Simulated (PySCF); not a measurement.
Gas-phase reaction: 5 SiO₂ + (H₂SiO)₃ → 3 Si₂O₂ + Si₂O(OH)₆

Energies from PySCF, thermal terms from the rigid-rotor harmonic-oscillator model, ideal gas at 1 bar. † marks an energy on the PBE0/def2-TZVP geometry and frequencies. CCSD(T) freezes the core. All species are closed-shell singlets. B3LYP is the form with VWN-RPA correlation. No R ln 2 is added for the mirror-image form of Si₂O(OH)₆. (H₂SiO)₃, Si₂O₂, Si₂O(OH)₆: computed as isolated molecules; such fragments, hydroxides, amides, oligomers or adducts are transient or little studied in the gas. CCSD(T) isn't extrapolated to the basis-set limit. The harmonic model lacks anharmonicity and excited electronic states, which grow with temperature; levels with a mode under 35 cm⁻¹ are left out. Internal rotation in Si₂O(OH)₆ is treated as a harmonic vibration of one conformer, which makes the entropy rough. Soft modes under 120 cm⁻¹ make the harmonic entropy rough for (H₂SiO)₃. Warning, large T1 diagnostic: SiO₂ (CCSD(T)/def2-SVP†).

ΔH° and ΔS° at 298 K: B3LYP/def2-TZVP† -1038 kJ, -244 J/K; BLYP/def2-TZVP† -874 kJ, -244 J/K; CCSD(T)/def2-SVP† -1100 kJ, -244 J/K; HF/def2-TZVP† -1311 kJ, -244 J/K; M06-2X/def2-TZVP† -1271 kJ, -244 J/K.

With the heat capacities included, give log10 K (1 bar) at 500, 1000, 1400, 1600, 2000 K from B3LYP/def2-TZVP†, BLYP/def2-TZVP†, CCSD(T)/def2-SVP†, HF/def2-TZVP†, M06-2X/def2-TZVP†.


```tsv
T (K)	B3LYP/def2-TZVP†	BLYP/def2-TZVP†	CCSD(T)/def2-SVP†	HF/def2-TZVP†	M06-2X/def2-TZVP†
500	95.9	78.7	102.3	124.3	120.1
1000	42.1	33.5	45.3	56.3	54.3
1400	26.8	20.7	29.1	37.0	35.5
1600	22.0	16.7	24.1	30.9	29.6
2000	15.4	11.1	17.0	22.5	21.4
```
